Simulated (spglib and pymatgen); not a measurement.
# HoGa₃Ru in Pm-3m

Space group Pm-3m (No. 221); a = b = c = 6.362 Å, α = β = γ = 90.00°

| atom | site | symmetry | x | y | z |
|---|---|---|---|---|---|
| Ho | 3c | 4/mm.m | 0.0000 | 0.5000 | 0.5000 |
| Ga | 1b | m-3m | 0.5000 | 0.5000 | 0.5000 |
| Ga | 8g | .3m | 0.2097 | 0.2097 | 0.2097 |
| Ru | 3d | 4/mm.m | 0.0000 | 0.0000 | 0.5000 |

Q: Generate every atomic position in the conventional cell.

A: 15 atoms, in fractional coordinates:

| atom | x | y | z |
|---|---|---|---|
| Ho | 0.0000 | 0.5000 | 0.5000 |
| Ho | 0.5000 | 0.0000 | 0.5000 |
| Ho | 0.5000 | 0.5000 | 0.0000 |
| Ga | 0.5000 | 0.5000 | 0.5000 |
| Ga | 0.2097 | 0.2097 | 0.2097 |
| Ga | 0.2097 | 0.2097 | 0.7903 |
| Ga | 0.2097 | 0.7903 | 0.2097 |
| Ga | 0.2097 | 0.7903 | 0.7903 |
| Ga | 0.7903 | 0.2097 | 0.2097 |
| Ga | 0.7903 | 0.2097 | 0.7903 |
| Ga | 0.7903 | 0.7903 | 0.2097 |
| Ga | 0.7903 | 0.7903 | 0.7903 |
| Ru | 0.0000 | 0.0000 | 0.5000 |
| Ru | 0.0000 | 0.5000 | 0.0000 |
| Ru | 0.5000 | 0.0000 | 0.0000 |

The structure is the DFT-relaxed one (GGA, GGA+U or r2SCAN) of Materials Project entry mp-1104547. Analysis: spglib and pymatgen, 0.01 Å.
